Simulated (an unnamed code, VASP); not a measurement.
# MgS (Niningerite) in two plane-wave programs, part 2 of 2

One calculation is typed for both programs; each brings its own data sets and cutoff. How far apart do they land?  The cell comes out of the VASP series on this material, whose earlier steps may have relaxed, scaled or displaced it; both programs get it as it stands.

VASP 6.6.1 and the unnamed code.

So far. Step 4 (Differences): The walks stopped with 0.00 GPa left in the unnamed code and -0.01 GPa in VASP; each walk ends within a tolerance, so the volume difference is uncertain by about these residues over the bulk modulus, most in soft cells.

## (5) VASP: relaxation of cell and atoms, PBE

Level of this step: PBE; plane waves and PAW (S, Mg) (VASP).

The relaxed volume is the usual yardstick between codes: its relative difference is about their pressure difference at one cell divided by the bulk modulus. The cell compared in this pair holds 36.28 Å³, against 33.50 Å³ for the pair before.

INCAR

```
SYSTEM = MgS
PREC = Accurate
ENCUT = 450
EDIFF = 1E-06
NELM = 100
ISMEAR = 0
SIGMA = 0.03
LREAL = .FALSE.
ALGO = Normal
GGA = PE
NBANDS = 10
LORBIT = 11
LWAVE = .FALSE.
LCHARG = .FALSE.
KPAR = 4
IBRION = 2
NSW = 50
ISIF = 3
EDIFFG = -0.006
```

POSCAR

```
MgS
1.0
    0.0000000000      2.6274105862      2.6274105862
    2.6274105862      0.0000000000      2.6274105862
    2.6274105862      2.6274105862      0.0000000000
S Mg
1 1
Direct
    0.5000000000      0.5000000000      0.5000000000
    0.0000000000      0.0000000000      0.0000000000
```

KPOINTS

```
Automatic mesh
0
Gamma
8 8 8
0 0 0
```

Potentials, in the order of the species: S and Mg (PBE family, release 64).

Command:

```sh
mpirun -np 4 vasp_std
```

Numbers of over 12 decimals in the logs are rounded to 6 here.

The program printed:

```text
[banner, memory and clock lines left out]
running    4 mpi-ranks, on    1 nodes
[...]
LDA part: xc-table for (Slater+PW92), standard interpolation
 POSCAR, INCAR and KPOINTS ok, starting setup
[...]
entering main loop
       N       E                     dE             d eps       ncg     rms          rms(c)
DAV:   1     0.185848284630E+02    0.18585E+02   -0.34215E+03   612   0.576E+02
DAV:   2    -0.780290161872E+01   -0.26388E+02   -0.25248E+02   778   0.968E+01
DAV:   3    -0.891091614192E+01   -0.11080E+01   -0.11066E+01   702   0.212E+01
DAV:   4    -0.891789837182E+01   -0.69822E-02   -0.69815E-02   702   0.203E+00
[...]
DAV:  10    -0.850010665735E+01   -0.18332E-04   -0.23840E-04   678   0.761E-02    0.357E-02
DAV:  11    -0.850010353603E+01    0.31213E-05   -0.21768E-05   650   0.216E-02    0.215E-02
DAV:  12    -0.850010337806E+01    0.15797E-06   -0.68833E-07   356   0.558E-03
   1 F= -.85001034E+01 E0= -.85001034E+01  d E =-.850010E+01
[...]
DAV:   3    -0.850281634353E+01    0.12788E-02   -0.75125E-03   628   0.418E-01    0.241E-01
DAV:   4    -0.850280568453E+01    0.10659E-04   -0.56989E-05   620   0.546E-02    0.213E-01
DAV:   5    -0.850278522935E+01    0.20455E-04   -0.34529E-05   616   0.401E-02    0.320E-02
DAV:   6    -0.850278390760E+01    0.13218E-05   -0.63597E-07   352   0.598E-03    0.177E-02
DAV:   7    -0.850278355699E+01    0.35061E-06   -0.73319E-08   312   0.192E-03
   2 F= -.85027836E+01 E0= -.85027836E+01  d E =-.268018E-02
 trial-energy change:   -0.002680  1 .order   -0.002622   -0.006500    0.001256
 step:   0.8440(harm=  0.8381)  dis= 0.00000  next Energy=    -8.502881 (dE=-0.278E-02)
[...]
N       E                     dE             d eps       ncg     rms          rms(c)
DAV:   1    -0.850320395531E+01   -0.42005E-03   -0.62679E-03   594   0.426E-01    0.143E-01
DAV:   2    -0.850291452067E+01    0.28943E-03   -0.74938E-04   616   0.125E-01    0.488E-02
DAV:   3    -0.850288222033E+01    0.32300E-04   -0.18221E-04   636   0.650E-02    0.354E-02
DAV:   4    -0.850288123786E+01    0.98247E-06   -0.13296E-06   478   0.849E-03
   3 F= -.85028812E+01 E0= -.85028812E+01  d E =-.277786E-02
[...]
reached required accuracy - stopping structural energy minimisation
```

Hardware: 4 MPI ranks of AMD EPYC 7R43 (Zen 3), shared host.

From OUTCAR (step 5):

```text
  Total       -0.0006710     -0.0006710     -0.0006710      0.0000000      0.0000000     -0.0000000
  in kB       -0.0301868     -0.0301868     -0.0301868      0.0000000      0.0000000     -0.0000000
  external PRESSURE =      -0.0301868 kB  Pullay stress =       0.0000000 kB

 POSITION                                       TOTAL-FORCE (eV/Angst)
 -----------------------------------------------------------------------------------
      2.61138      2.61138      2.61138        -0.000000     -0.000000      0.000000
      0.00000      0.00000      0.00000         0.000000      0.000000     -0.000000
 -----------------------------------------------------------------------------------
    total drift:                                0.000000      0.000000      0.000000

  FREE ENERGIE OF THE ION-ELECTRON SYSTEM (eV)
  ---------------------------------------------------
  free  energy   TOTEN  =        -8.5028812379 eV

  energy  without entropy=       -8.5028812379  energy(sigma->0) =       -8.50288124

[... 2 parts as in an earlier step ...]

[... 2 further parts left out ...]
[key lines of the parts left out:]
E-fermi :   3.7508
```

## (6) the unnamed code: relaxation of cell and atoms, PBE

The same cell, functional, mesh and smearing now go to the unnamed code, which takes its cutoff from its data sets.

input.yaml

```yaml
crystal:
  lattice:
    - [0.0, 2.6274105862, 2.6274105862]
    - [2.6274105862, 0.0, 2.6274105862]
    - [2.6274105862, 2.6274105862, 0.0]
  atoms:
    - { symbol: S, position: [0.5, 0.5, 0.5] }
    - { symbol: Mg, position: [0.0, 0.0, 0.0] }
hamiltonian:
  xc: pbe
  pseudopotentials: { kind: paw }
kpoints:
  mp_grid: { grid: [8, 8, 8] }
scf:
  occupations: { method: gaussian, width: 0.03 }
relax:
  f_tol: 0.01
  max_steps: 60
  cell: { stress_tol: 0.05 }
output:
  forces: true
  stress: true
  write_density: true
  write_potential: true
  elf: true
  volumetric_format: npy
```

Command:

```sh
dft run input.yaml --threads 4 --pin off --max-ram 9216MiB --backend cpu --events-out ev --progress --plain --runs-dir out
```

The program printed:

```text
[...]
Crystal: 2 atoms, lattice volume = 36.276 Å³
Basis set: ecut = 420 eV, 725 PW (Γ), exchange–correlation on 50×50×50 points (8 copies of the dense FFT grid, shifted against one another)
Bands: 12, of which v1, the nominal top of the filled ones, is band 8 counted from 1 (7 counted from 0)
Symmetry: 48 space group operations
[...]
k-points: 29 of 512
[...]
k-point 28: bands = [... 4 lower, -4.6955, 3.0595, 3.0595, 3.9034, 11.4072, 14.1239, 14.1239, 14.2160]
--- Relaxed structure (3 steps of the walk, 3 accepted, 1 SCFs on fresh bases) ---
[...]
cell:  # Å, volume = 35.7586 Å³
    - [0, 2.614870, 2.614870]
    - [2.614870, 0, 2.614870]
    - [2.614870, 2.614870, 0]
  atoms:
    - { symbol: S, position: [0.5, 0.5, 0.5] }
    - { symbol: Mg, position: [0, 0, 0] }
[key lines of the parts left out:]
SCF converged after 6 iterations
Free energy (F): -2828.748763 eV
Fermi energy:    7.593316 eV
P = ⅓ Tr σ = 0.0029 GPa (0.029 kbar)
```

Wall time 1 s (4 threads of Arm Neoverse V2, shared host); peak memory 0.29 GiB.

## (7) Side by side

What differs besides the data sets and the points named for the pairs above, as far as they apply: VASP leaves aspherical gradient terms in its spheres out (LASPH is not set), the unnamed code keeps them. Total energies have different zeros and are not compared.

The two programs side by side:

| quantity | unnamed code | VASP | difference |
| --- | --- | --- | --- |
| volume (Å³) | 35.76 | 35.62 | +0.40 % |
| edge a after relaxation, in the typed setting (Å) | 3.698 | 3.693 | +0.14 % |

The walks stopped with 0.00 GPa left in the unnamed code and 0.00 GPa in VASP; each walk ends within a tolerance, so the volume difference is uncertain by about these residues over the bulk modulus, most in soft cells.

## (8) What came out

| Property | Result |
| --- | --- |
| difference in volume (relaxation of cell and atoms, LDA) | 0.71 % |
| difference in volume (relaxation of cell and atoms, PBE) | 0.40 % |

What this shows: The difference in volume is 0.71 % (relaxation of cell and atoms, LDA), within the 1.2 % picked in this series as the mark of a large difference, as far as the stopping tolerances let one tell. Differences of this kind measure data sets and numerical settings, not the functional's error against experiment.

[Lines on the potential files, build, host, timing and source positions are cut from VASP's logs without a mark.]

[Logs are printed without paths, hosts, clocks, repeated set-up lines and the standing remarks that a program may print on its own settings, such as how far it seeks lower states.]

[Hosts, paths, dates, database ids (printed as entryN), source tags and the programs' standing remarks are cut or masked in the printed files.]
